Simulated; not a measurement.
## CdSe in Pm-3m

```cif
data_CdSe
_chemical_formula_sum 'Cd1 Se1'
_space_group_name_H-M_alt 'Pm-3m'
_space_group_IT_number 221
_space_group_name_Hall '-P 4 2 3'
_cell_length_a 3.55592
_cell_length_b 3.55592
_cell_length_c 3.55592
_cell_angle_alpha 90.000
_cell_angle_beta 90.000
_cell_angle_gamma 90.000
loop_
_atom_site_label
_atom_site_type_symbol
_atom_site_symmetry_multiplicity
_atom_site_Wyckoff_symbol
_atom_site_fract_x
_atom_site_fract_y
_atom_site_fract_z
_atom_site_occupancy
Cd1 Cd 1 a 0.00000 0.00000 0.00000 1
Se1 Se 1 b 0.50000 0.50000 0.50000 1
```

**Question.** Describe the stacking of atomic layers parallel to (001) and the surface mesh of an ideal cut.

**Answer.** Surface mesh 3.556 Å × 3.556 Å, angle 90.0°, area 12.64 Å². The stacking repeats (up to a lateral shift) every 3.556 Å. Layers (atoms within 0.1 Å grouped), per mesh:

```
layer  height (Å)  atoms  gap to next (Å)
-----  ----------  -----  ---------------
1            0.00     Cd             1.78
2            1.78     Se             1.78
```

Cell and atoms are relaxed ones (PBE, not spin-polarised, no dispersion term). The cell is a decorated prototype, which may or may not be a known phase. (spglib and pymatgen; tolerance 0.01 Å.)
